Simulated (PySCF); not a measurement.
Cartesian coordinates (Å):
```xyz
3

Al    -0.0006     0.5497     0.0000
H      1.3721    -0.2733     0.0000
H     -1.3715    -0.2763     0.0000
```
Charge 0, spin multiplicity 2.

Question: What is the computed dipole moment, highest occupied spin orbital and total energy (r2SCAN-D4/def2-TZVP (PySCF 2.14.0))?

Answer: 
```yaml
dipole_moment: 0.46 D
highest_occupied_spin_orbital: -4.93 eV
total_energy: -243.5335 Ha
```
